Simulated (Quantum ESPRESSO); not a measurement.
## Habitual settings against a tight run: CdO (Fm-3m, 2 atoms in the cell)

Self-consistent single point.

```
CdO
1.0
    0.00000     2.36099     2.36099
    2.36099     0.00000     2.36099
    2.36099     2.36099     0.00000
Cd O
1 1
Cartesian
  0.00000   0.00000   0.00000
  2.36099   2.36099   2.36099
```

Computed with LDA (PZ), GBRV 1.5 ultrasoft (LDA) pseudopotentials (plane waves; Quantum ESPRESSO).

Base settings: ecutwfc = 40 Ry; ecutrho = 200 Ry; occupations = smearing; smearing = fd; degauss = 0.0099958 Ry; potentials = {Cd: cd_lda_v1.uspp.F.UPF, O: o_lda_v1.2.uspp.F.UPF}; K_POINTS = automatic 8 8 8 0 0 0; conv_thr = 1e-09 Ry; mixing_beta = 0.7.

Tight run (finer mesh or higher cutoff; not a proven limit): ecutwfc: 40 Ry → 56 Ry; ecutrho: 200 Ry → 280 Ry; conv_thr: 1e-09 Ry → 7.3e-11 Ry; K_POINTS: automatic 8 8 8 0 0 0 → automatic 11 11 11 0 0 0. It gave Fermi level (on the code's own zero) 9.95 eV; pressure -8.17 GPa.

Quick runs, as changes from the base:
- A: the base itself
- B: ecutwfc: 40 Ry → 24 Ry; ecutrho: 200 Ry → 120 Ry; conv_thr: 1e-09 Ry → 7.3e-05 Ry; pseudopotentials: {Cd: cd_lda_v1.uspp.F.UPF, O: o_lda_v1.2.uspp.F.UPF} → {Cd: cd_pbesol_v1.uspp.F.UPF, O: o_pbesol_v1.2.uspp.F.UPF}; K_POINTS: automatic 8 8 8 0 0 0 → automatic 6 6 6 1 1 1 [PBEsol]
- C: ecutwfc: 40 Ry → 24 Ry; ecutrho: 200 Ry → 120 Ry; conv_thr: 1e-09 Ry → 7.3e-06 Ry; K_POINTS: automatic 8 8 8 0 0 0 → automatic 3 3 3 0 0 0
- D: ecutwfc: 40 Ry → 20 Ry; ecutrho: 200 Ry → 100 Ry; smearing: fd → gauss; degauss: 0.0099958 Ry → 0.036749 Ry; K_POINTS: automatic 8 8 8 0 0 0 → automatic 2 2 2 1 1 1
- E: ecutwfc: 40 Ry → 28 Ry; ecutrho: 200 Ry → 140 Ry; K_POINTS: automatic 8 8 8 0 0 0 → automatic 8 8 8 1 1 1
- F: ecutwfc: 40 Ry → 28 Ry; ecutrho: 200 Ry → 140 Ry; degauss: 0.0099958 Ry → 0.019992 Ry; K_POINTS: automatic 8 8 8 0 0 0 → automatic 4 4 4 0 0 0

Energies are extrapolated to zero smearing width, which holds to low order in the width alone (under cold and Methfessel-Paxton smearing the free energy itself is taken).

Dashes: energy of B, another energy zero; pressure of B, C, not trusted under this conv_thr with d or f elements.

† marks runs with another functional, U, potentials or spin treatment: their distance from the tight run is not a convergence error alone.

The count of work is k-points × plane waves × bands × iterations; it is no time. 

The starting cell comes from a database of computed structures (which also holds hypothetical and non-ambient phases and stackings), without a prior relaxation at this level. In the base run, with a pressure of about -7 GPa the cell is away from its equilibrium volume at this level. The run gives no clean gap (levels at the Fermi energy touch, overlap or are partly filled at this smearing), which alone does not show that the compound is a metal.

```tsv
run	energy less tight (meV/atom)	pressure less tight (GPa)	count of work / tight
A	25.7	1.07	0.28
B†	–	–	0.070
C	681.7	–	0.010
D	2627.2	-154.36	0.0054
E	186.5	-9.04	0.34
F	188.7	-8.60	0.046
```

Among the runs at the tight run's level, the energy misses run from 25.7 to 2627.2 meV/atom.
